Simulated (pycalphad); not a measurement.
All values are pycalphad results on the COST 507 light-alloy database (1999) (1 atm), not direct measurements. The database dates from 1999; later assessments differ in places, in temperatures and in the compounds included. Phase fractions are per mole of atoms. Kinetics are ignored, which matters at the lower temperatures.

**Question.** Give the equilibrium state of Al-17.4Mg (at.%) at 87 °C.

**Answer.** fcc, fraction 0.570, with 1.2 Mg at.%; ALMG_BETA, fraction 0.430, with 38.9 Mg at.%.

**Question.** Give the equilibrium state of Al-17.4Mg (at.%) at 507 °C.

**Answer.** fcc, fraction 0.636, with 11.1 Mg at.%; liquid, fraction 0.364, with 28.4 Mg at.%.

Database names, with the compositions (at.%) that they take in these runs: ALMG_BETA: Al 61 Mg 39.
